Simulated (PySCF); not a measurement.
A structure optimised at PBE-D3(BJ)/def2-SVP, used in a PySCF frequency run:

```
C
C 1 1.3574
F 2 1.3294 1 121.59
Cl 2 1.7178 3 113.66 1 180.00
Br 1 1.8787 2 122.56 3 180.00
Br 1 1.8853 2 119.61 3 0.00
```

Write its SMILES, formula and point group.

FC(Cl)=C(Br)Br, C2Br2ClF, Cs

What are its rotational constants (standard atomic weights)?

1.2590, 0.91591, 0.53020 GHz
